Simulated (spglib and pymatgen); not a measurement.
## CaLaSi4 in I-4m2

Space group I-4m2 (No. 119); a = 4.375 Å, b = 4.375 Å, c = 13.398 Å, α = 90.00°, β = 90.00°, γ = 90.00°

```json
[
 {"atom": "Ca", "site": "2d", "symmetry": "-4m2", "x": "0.5000", "y": "0.0000", "z": "0.2500"},
 {"atom": "La", "site": "2a", "symmetry": "-4m2", "x": "0.0000", "y": "0.0000", "z": "0.0000"},
 {"atom": "Si", "site": "4f", "symmetry": "2mm.", "x": "0.0000", "y": "0.5000", "z": "0.1640"},
 {"atom": "Si", "site": "4e", "symmetry": "2mm.", "x": "0.0000", "y": "0.0000", "z": "0.4140"}
]
```

Describe the stacking of atomic layers parallel to (110) and the surface mesh of an ideal cut.

Surface mesh 6.187 Å × 7.379 Å, angle 114.8°, area 41.45 Å². The stacking repeats (up to a lateral shift) every 3.094 Å. Layers (atoms within 0.1 Å grouped), per mesh:

```tsv
layer	height (Å)	atoms	gap to next (Å)
1	0.00	Ca Si2	1.55
2	1.55	La Si2	1.55
```

Coordinates from mp-1227055 of the Materials Project (computed, not measured). Worked out with spglib and pymatgen to 0.01 Å.
